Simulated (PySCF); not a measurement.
Gas-phase reaction: 4 AlClF + 2 O → AlClF2 + AlCl3 + 2 AlOF

Energies from PySCF, thermal terms from the rigid-rotor harmonic-oscillator model, ideal gas at 1 bar. 'Table' is the NASA 1993 thermochemical table (part measured, part estimated). After a fit of one offset per element over all species, the range-separated, M06-2X, PBE0/def2-QZVP and CCSD(T)/def2-TZVPP enthalpies, where run, lie to one side of the table for AlClF (+54 kJ/mol), AlOF (+153 kJ/mol): a fault of the table's entry, another state or a shared error of the levels is possible; this was not checked at source. † marks an energy on the PBE0/def2-TZVP geometry and frequencies. MP2 freezes the core. Open shells (unrestricted): AlClF (multiplicity 2), O (multiplicity 3); the rest are closed-shell singlets. Spin-orbit splitting is ignored; it lowers the true energy and changes the entropy of O. MP2 isn't extrapolated to the basis-set limit. The table's entry may be an old estimate for AlClF, AlClF2, AlCl3, AlOF (not checked at source).

MP2/def2-SVP† gives ΔH°(298 K) = -1191.7 kJ.

What does PBE0/def2-SVP† give, and where does the table lie?

PBE0/def2-SVP†: -1100.6 kJ. Table: -1287.1 kJ.
